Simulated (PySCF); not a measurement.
Gas-phase reaction: 2 GaCl3 ⇌ 2 GaCl2 + Cl2

Method: PySCF energies (xtb for GFN2) plus ideal-gas RRHO corrections (1 bar). † marks an energy on the PBE0/def2-TZVP geometry and frequencies; other levels use their own. MP2 and CCSD(T) freeze the core. Open shells (unrestricted): GaCl2 (multiplicity 2); the rest are closed-shell singlets. GFN2 has no spin-polarisation term. Ga: all electrons, no relativistic terms. GaCl2: computed as isolated molecules; such fragments, hydroxides, amides, oligomers or adducts are transient or little studied in the gas. MP2 isn't extrapolated to the basis-set limit. CCSD(T) isn't extrapolated to the basis-set limit.

```tsv
level	ΔH°(298 K), kJ
CCSD(T)/def2-TZVPP†	…
GFN2-xTB	…
MP2/def2-TZVPP†	622
PBE/def2-TZVP†	523
PBE0/def2-TZVP	557
```

**Question.** Complete the blanks.

**Answer.** 
- CCSD(T)/def2-TZVPP†, ΔH°(298 K), kJ: 600
- GFN2-xTB, ΔH°(298 K), kJ: 516
